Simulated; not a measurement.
Input and output of a self-consistent single point for Ni₃Al (P4mm, 4 atoms in the cell) (unnamed code).

Method of the run: PBE (plane waves, PAW; the unnamed code).

The change in words: lattice scaled by 0.98; kpoints.mp_grid.grid: 9 9 9 → 7 7 7; scf.occupations.width: 0.0073 Ry → 0.0037 Ry. Reference geometry:
```xyz
4
Lattice="3.5878 0.0000 0.0000 0.0000 3.5878 0.0000 0.0000 0.0000 3.5878" Properties=species:S:1:pos:R:3 pbc="T T T"
Al     0.0000     0.0000     0.0500
Ni     0.0000     1.7939     1.7939
Ni     1.7939     0.0000     1.7939
Ni     1.7939     1.7939     0.0000
```
Moments meant for the start (each program seeds them in its own way; μB, in the order of the atoms Al Ni Ni Ni): 0.0 0.5 0.5 0.5.

Reference input (self-consistent single point, DFT, PBE, plane waves, default PAW files): basis.ecutwfc = 30.9 Ry; kpoints.mp_grid.grid = 9 9 9; hamiltonian.xc = pbe; hamiltonian.pseudopotentials = {kind: paw} (the program's default PAW files); magnetization.spin_polarized = true; scf.occupations.method = gaussian; scf.occupations.width = 0.0073 Ry. This run's input differs from it in these lines:

Input for the unnamed code:
```diff
@@ -3,5 +3,5 @@
   lattice:
-    - [3.58785000, 0.00000000, 0.00000000]
-    - [0.00000000, 3.58785000, 0.00000000]
-    - [0.00000000, 0.00000000, 3.58785000]
+    - [3.51609300, 0.00000000, 0.00000000]
+    - [0.00000000, 3.51609300, 0.00000000]
+    - [0.00000000, 0.00000000, 3.51609300]
   atoms:
@@ -15,3 +15,3 @@
   mp_grid:
-    grid: [9, 9, 9]
+    grid: [7, 7, 7]
 hamiltonian:
@@ -25,3 +25,3 @@
     method: gaussian
-    width: 0.0073 Ry
+    width: 0.0037 Ry
 output:
```

Log, with long lists cut:

```
SCF iter   1: F=—  HF=-18055.504332 eV  |F-HF|=—  |Δ(HF+E_count)|=         —  Δρ=6.36e-2 (↑6.36e-2 ↓3.93e-2)  dr2=2.29e0  dr2_m=1.63e-1  M=0.815 μB ∫|m|=0.984 μB  β_m=0.30  ethr=3.10e-3  ⟨swp⟩=5.6  Hψ=10164  notcnv=0  defer=21
Mixer restart at iter 1: flushing history
all-band conjugate gradients solve this SCF's bands
preconditioner: auto → Kerker (q_TF=auto, 2.854 Å⁻¹)
   [... lines left out ...]
SCF iter  14: F=—  HF=-18058.334225 eV  |F-HF|=—  |Δ(HF+E_count)|=  5.68e-10  Δρ=6.93e-6 (↑4.18e-6 ↓6.93e-6)  dr2=3.86e-8  dr2_m=8.90e-10  M=0.778 μB ∫|m|=0.958 μB  β_m=0.89  ethr=3.80e-10  ⟨swp⟩=2.0  Hψ=4035  notcnv=0  defer=167
SCF iter  15: F=-18058.334225 eV  HF=-18058.334225 eV  |F-HF|=3.89e-9  |Δ(HF+E_count)|=   3.78e-9  Δρ=2.36e-6 (↑1.55e-6 ↓2.36e-6)  dr2=4.39e-9  dr2_m=7.29e-11  M=0.778 μB ∫|m|=0.958 μB  ethr=6.78e-11  ⟨swp⟩=7.3  Hψ=11570  notcnv=0
SCF 1 converged in 15 iterations: F = -18058.334225 eV  dr2 = 4.39e-9
Magnetization: 0.7777 μB (28.8888 up, 28.1112 down)
Absolute magnetization: 0.9590 μB (∫|ρ↑−ρ↓|, with the PAW one-centre terms)
Spin contamination: 0.0097 ħ² per cell (⟨S²⟩ above its minimum at these occupations)
Per-site moments (μB) at R_I (Å): [(-0.01459726971250783, 1.011387963736538), (0.28628887371504275, 1.011387963736538), (0.2862888737150432, 1.011387963736538), (0.28633703884248807, 1.0255794464778025)]
Free energy (F): -18058.334225 eV
Internal energy: -18058.329875 eV  (E = F + TS)
E sigma→0 (E₀):  -18058.332050 eV
Entropy (-TS):   -0.004350 eV (-1.088 meV/atom)
Fermi energy:    16.594211 eV
--- Forces (eV/Å), atoms counted from 1 ---
  atom   1  Al    -0.00000000     0.00000000    -0.43783382
  atom   2  Ni     0.00000000     0.00000000     0.23048143
   [... lines left out ...]
  atom   4  Ni     0.00000000     0.00000000    -0.02312782
--- Stress (GPa, compression-positive) ---
        8.715851       0.000000       0.000000
        0.000000       8.715851       0.000000
        0.000000       0.000000       8.708509
  P = ⅓ Tr σ = 8.7134 GPa (87.134 kbar)
  The stress holds the Pulay correction. Without it, at fixed plane waves, as pw.x and ABINIT print it: P = 8.6513 GPa
```

The run converged in 15 iterations. Against the reference run the free energy goes up by 12.2 meV/atom, the pressure goes from -2.98 to 8.71 GPa, the largest force goes from 0.352 to 0.438 eV/Å and the size of the net moment stays at 0.19 μB/atom.

The starting cell has typed, rounded lattice constants, without a prior relaxation at this level. Its lattice was rescaled by up to half a per cent. One atom was moved a little off its site on purpose. For this run, on top of that: lattice scaled by 0.98. The magnetic order is the one reached from the typed start; others were not searched systematically. With a pressure of about 9 GPa the cell is away from its equilibrium volume at this level. The unnamed code's pressure includes its estimate of the finite-basis (Pulay) stress.
